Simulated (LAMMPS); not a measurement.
Size series of Al (fcc), shape icosahedron, heated in steps.

Level of theory: classical MD, pair style eam/alloy, file NiAlH_jea.eam.alloy (LAMMPS).

```csv
atoms,energy above bulk (eV/atom)
55,0.646
147,0.457
561,0.288
923,0.243
2057,0.186
```

Problem. Fit a straight line, y = a + b x^(-1/3), to these rows (x is the first column, y the second) and predict the run at x = 309.

Solution. Least squares gives a = -0.013263 and b = 2.498. At x = 309 the fit predicts 0.356 eV/atom. The run itself gave 0.353 eV/atom, so the fit is 0.93 % high.

Caution: the potential EAM-type NiAlH_jea.eam.alloy is made for Ni, Ni3Al and hydrogen in them.
